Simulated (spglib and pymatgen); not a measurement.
Space group R-3m, hexagonal axes (No. 166); a = 4.1568 Å, b = 4.1568 Å, c = 23.6405 Å, α = 90.00°, β = 90.00°, γ = 120.00°

| atom | site | symmetry | x | y | z |
|---|---|---|---|---|---|
| Sr | 3a | -3m | 0.0000 | 0.0000 | 0.0000 |
| Cu | 6c | 3m | 0.0000 | 0.0000 | 0.4408 |
| Cu | 6c | 3m | 0.0000 | 0.0000 | 0.1450 |
| As | 6c | 3m | 0.0000 | 0.0000 | 0.2476 |

All As atoms are moved by 0.15 Å along [110], the rest is kept.

Problem. What space group results, and how do the sites split?

Solution. Monoclinic, point group 2 (order 2, from 12), Pearson symbol mS14. Sites in one of the equivalent settings:

Space group C2 (No. 5); a = 7.1999 Å, b = 4.1568 Å, c = 8.2375 Å, α = 90.00°, β = 106.94°, γ = 90.00°

| atom | site | symmetry | x | y | z |
|---|---|---|---|---|---|
| Sr | 2a | 2 | 0.0000 | 0.0000 | 0.0000 |
| Cu | 4c | 1 | 0.4408 | 0.0000 | 0.3224 |
| Cu | 4c | 1 | 0.1450 | 0.0000 | 0.4350 |
| As | 4c | 1 | 0.2476 | 0.0361 | 0.7428 |

Coordinates from mp-10441 of the Materials Project (computed, not measured). (spglib and pymatgen; tolerance 0.01 Å.)
